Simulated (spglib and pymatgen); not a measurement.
```cif
data_Cs8F24Ge4
_chemical_formula_sum 'Cs8 Ge4 F24'
_space_group_name_H-M_alt 'Fm-3m'
_space_group_IT_number 225
_space_group_name_Hall '-F 4 2 3'
_cell_length_a 8.92598
_cell_length_b 8.92598
_cell_length_c 8.92598
_cell_angle_alpha 90.000
_cell_angle_beta 90.000
_cell_angle_gamma 90.000
loop_
_atom_site_label
_atom_site_type_symbol
_atom_site_symmetry_multiplicity
_atom_site_Wyckoff_symbol
_atom_site_fract_x
_atom_site_fract_y
_atom_site_fract_z
_atom_site_occupancy
Cs1 Cs 8 c 0.25000 0.25000 0.25000 1
Ge1 Ge 4 a 0.00000 0.00000 0.00000 1
F1 F 24 e 0.00000 0.00000 0.20322 1
```

Problem. Compute the powder pattern for Mo Kα radiation (λ = 0.71073 Å).

Solution. Simulated powder pattern, Mo Kα, λ = 0.71073 Å (kinematic, ideal powder, no thermal factors, no anomalous dispersion; the 30 strongest lines at most, above 1 %, up to 2θ = 45°):

| 2θ (°) | I/Imax (%) | hkl |
|---|---|---|
| 7.91 | 29 | (111) |
| 9.13 | 22 | (200) |
| 12.93 | 100 | (220) |
| 15.18 | 6.5 | (311) |
| 15.85 | 34 | (222) |
| 18.33 | 39 | (400) |
| 20.51 | 17 | (420) |
| 22.49 | 40 | (422) |
| 23.88 | 7.0 | (511)+(333) |
| 26.03 | 24 | (440) |
| 27.25 | 4.7 | (531) |
| 27.64 | 9.9 | (442)+(600) |
| 29.17 | 27 | (620) |
| 30.63 | 10 | (622) |
| 32.02 | 7.6 | (444) |
| 33.04 | 3.7 | (551)+(711) |
| 33.37 | 2.9 | (640) |
| 34.67 | 28 | (642) |
| 35.61 | 1.7 | (553)+(731) |
| 37.14 | 3.5 | (800) |
| 38.33 | 6.3 | (820)+(644) |
| 39.49 | 12 | (822)+(660) |
| 40.34 | 1.7 | (751)+(555) |
| 40.62 | 3.1 | (662) |
| 41.72 | 8.6 | (840) |
| 42.53 | 1.0 | (911)+(753) |
| 42.80 | 6.1 | (842) |
| 43.86 | 7.3 | (664) |

Structure: Materials Project mp-8217, relaxed with DFT. (spglib and pymatgen; tolerance 0.01 Å.)
